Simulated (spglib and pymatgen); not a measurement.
# Na$_{2}$HgPb: one structure

```cif
data_Hg4Na8Pb4
_chemical_formula_sum 'Na8 Hg4 Pb4'
_space_group_name_H-M_alt 'Cmcm'
_space_group_IT_number 63
_space_group_name_Hall '-C 2c 2'
_cell_length_a 9.79124
_cell_length_b 7.78124
_cell_length_c 6.16931
_cell_angle_alpha 90.000
_cell_angle_beta 90.000
_cell_angle_gamma 90.000
loop_
_atom_site_label
_atom_site_type_symbol
_atom_site_symmetry_multiplicity
_atom_site_Wyckoff_symbol
_atom_site_fract_x
_atom_site_fract_y
_atom_site_fract_z
_atom_site_occupancy
Na1 Na 8 g 0.18880 0.32047 0.25000 1
Hg1 Hg 4 a 0.00000 0.00000 0.00000 1
Pb1 Pb 4 c 0.00000 0.66140 0.25000 1
```

Q: Compute the powder pattern for Cu Kα radiation (λ = 1.54184 Å).

A: Simulated powder pattern, Cu Kα, λ = 1.54184 Å (kinematic, ideal powder, no thermal factors, no anomalous dispersion; the 30 strongest lines at most, above 1 %, up to 2θ = 90°):

```json
[
 {"2θ (°)": "14.54", "d (Å)": "6.092", "I/Imax (%)": "17", "hkl": "(110)"},
 {"2θ (°)": "18.12", "d (Å)": "4.896", "I/Imax (%)": "100", "hkl": "(200)"},
 {"2θ (°)": "20.49", "d (Å)": "4.335", "I/Imax (%)": "55", "hkl": "(111)"},
 {"2θ (°)": "27.10", "d (Å)": "3.291", "I/Imax (%)": "12", "hkl": "(021)"},
 {"2θ (°)": "29.32", "d (Å)": "3.046", "I/Imax (%)": "8.3", "hkl": "(220)"},
 {"2θ (°)": "32.54", "d (Å)": "2.752", "I/Imax (%)": "73", "hkl": "(112)"},
 {"2θ (°)": "32.79", "d (Å)": "2.731", "I/Imax (%)": "32", "hkl": "(221)"},
 {"2θ (°)": "33.12", "d (Å)": "2.705", "I/Imax (%)": "32", "hkl": "(311)"},
 {"2θ (°)": "35.81", "d (Å)": "2.507", "I/Imax (%)": "50", "hkl": "(130)"},
 {"2θ (°)": "36.71", "d (Å)": "2.448", "I/Imax (%)": "22", "hkl": "(400)"},
 {"2θ (°)": "37.20", "d (Å)": "2.417", "I/Imax (%)": "26", "hkl": "(022)"},
 {"2θ (°)": "41.67", "d (Å)": "2.167", "I/Imax (%)": "27", "hkl": "(222)"},
 {"2θ (°)": "41.94", "d (Å)": "2.154", "I/Imax (%)": "31", "hkl": "(312)"},
 {"2θ (°)": "44.62", "d (Å)": "2.031", "I/Imax (%)": "20", "hkl": "(330)"},
 {"2θ (°)": "46.22", "d (Å)": "1.964", "I/Imax (%)": "9.3", "hkl": "(421)"},
 {"2θ (°)": "53.26", "d (Å)": "1.720", "I/Imax (%)": "16", "hkl": "(422)"},
 {"2θ (°)": "53.79", "d (Å)": "1.704", "I/Imax (%)": "7.9", "hkl": "(223)"},
 {"2θ (°)": "54.01", "d (Å)": "1.698", "I/Imax (%)": "8.0", "hkl": "(313)"},
 {"2θ (°)": "55.88", "d (Å)": "1.645", "I/Imax (%)": "9.0", "hkl": "(042)"},
 {"2θ (°)": "56.38", "d (Å)": "1.632", "I/Imax (%)": "7.4", "hkl": "(600)"},
 {"2θ (°)": "56.94", "d (Å)": "1.617", "I/Imax (%)": "16", "hkl": "(512)"},
 {"2θ (°)": "59.11", "d (Å)": "1.563", "I/Imax (%)": "14", "hkl": "(530)"},
 {"2θ (°)": "59.24", "d (Å)": "1.560", "I/Imax (%)": "14", "hkl": "(242)"},
 {"2θ (°)": "63.21", "d (Å)": "1.471", "I/Imax (%)": "7.8", "hkl": "(204)"},
 {"2θ (°)": "68.17", "d (Å)": "1.376", "I/Imax (%)": "7.3", "hkl": "(152)"},
 {"2θ (°)": "68.74", "d (Å)": "1.366", "I/Imax (%)": "9.3", "hkl": "(442)"},
 {"2θ (°)": "69.50", "d (Å)": "1.352", "I/Imax (%)": "8.1", "hkl": "(622)"},
 {"2θ (°)": "71.87", "d (Å)": "1.314", "I/Imax (%)": "14", "hkl": "(134)"},
 {"2θ (°)": "77.76", "d (Å)": "1.228", "I/Imax (%)": "8.6", "hkl": "(334)"},
 {"2θ (°)": "89.22", "d (Å)": "1.098", "I/Imax (%)": "9.1", "hkl": "(534)"}
]
```

Coordinates from mp-1078628 of the Materials Project (computed, not measured). Analysis: spglib and pymatgen, 0.01 Å.
